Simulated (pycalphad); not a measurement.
An equivalent pycalphad script:

```python
from pycalphad import Database, equilibrium, calculate, variables as v
import numpy as np
db = Database('COST507.tdb')
comps = ['AL', 'CU', 'FE', 'VA']
phases = ['AL13FE4', 'AL2FE', 'AL5FE2', 'AL5FE4', 'ALCU_DELTA', 'ALCU_EPSILON', 'ALCU_ETA', 'ALCU_PRIME', 'ALCU_THETA', 'ALCU_ZETA', 'BCC_B2', 'FCC_A1', 'GAMMA_D83', 'GAMMA_H', 'LIQUID']
eq = equilibrium(db, comps, phases, {v.X('CU'): 0.0105, v.X('FE'): 0.018, v.T: np.arange(1850, 499, -25), v.P: 101325, v.N: 1}, output=['HM', 'SM'])
```

Source of the numbers: pycalphad with the COST 507 light-alloy database (1999); pressure 1 atm. The data set is of 1999 and partly superseded. The system is extrapolated from its subsystems; higher-order compounds may be missing. Phase fractions are per mole of atoms.

Results at three of the temperatures:

```
T = 1650.00 K, P = 101325 Pa, N = 1 mol of atoms
G = -99407 J/mol, H = 49735 J/mol, S = 90.39 J/(mol K)  (SER reference)
chemical potentials (J/mol): Al -96562, Cu -193995, Fe -197762
phase             fraction      x(Al)      x(Cu)      x(Fe)
LIQUID              1.0000     0.9715     0.0105     0.0180
```

```
T = 1450.00 K, P = 101325 Pa, N = 1 mol of atoms
G = -81731 J/mol, H = 43376 J/mol, S = 86.28 J/(mol K)  (SER reference)
chemical potentials (J/mol): Al -79013, Cu -168931, Fe -177542
phase             fraction      x(Al)      x(Cu)      x(Fe)
LIQUID              1.0000     0.9715     0.0105     0.0180
```

```
T = 1125.00 K, P = 101325 Pa, N = 1 mol of atoms
G = -54943 J/mol, H = 33068 J/mol, S = 78.23 J/(mol K)  (SER reference)
chemical potentials (J/mol): Al -52431, Cu -129547, Fe -146996
phase             fraction      x(Al)      x(Cu)      x(Fe)
LIQUID              1.0000     0.9715     0.0105     0.0180
```

Changes of the phase set, refined by bisection:

```
T (°C)               phases above                   phases below
------  -------------------------  -----------------------------
745.0                      LIQUID               AL13FE4 + LIQUID
647.7            AL13FE4 + LIQUID      AL13FE4 + FCC_A1 + LIQUID
595.9   AL13FE4 + FCC_A1 + LIQUID               AL13FE4 + FCC_A1
460.1            AL13FE4 + FCC_A1  AL13FE4 + ALCU_THETA + FCC_A1
```

Database names, with the compositions (at.%) that they take in these runs: AL13FE4: Al 76 Fe 24; ALCU_THETA: Al 67 Cu 32. FCC_A1 is fcc.
